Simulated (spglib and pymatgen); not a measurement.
# CeSiNi₄: a form to analyse

Here is the system:

```
CeSiNi4
1.0
    2.51356    -4.03487     0.00000
    2.51356     4.03487     0.00000
    0.00000     0.00000     4.00220
Ce Si Ni
1 1 4
Direct
  0.00000   0.00000   0.00000
  0.50000   0.50000   0.50000
  0.33806   0.66194   0.00000
  0.66194   0.33806   0.00000
  0.50000   0.00000   0.50000
  0.00000   0.50000   0.50000
```

Task: Reduce this cell to its standard setting and name the space group.

Result: Orthorhombic, point group mmm, Pearson symbol oS12; the primitive cell holds 6 atoms. Sites, in one of the equivalent choices of origin:

Space group Cmmm (No. 65); a = 5.0271 Å, b = 8.0697 Å, c = 4.0022 Å, α = 90.00°, β = 90.00°, γ = 90.00°

```
atom  site  symmetry       x       y       z
----  ----  --------  ------  ------  ------
Ce      2a       mmm  0.0000  0.0000  0.0000
Si      2c       mmm  0.0000  0.5000  0.5000
Ni      4i       m2m  0.0000  0.3381  0.0000
Ni      4f     ..2/m  0.2500  0.2500  0.5000
```

Structure: Materials Project mp-1072537, relaxed with DFT. (spglib and pymatgen; tolerance 0.01 Å.)
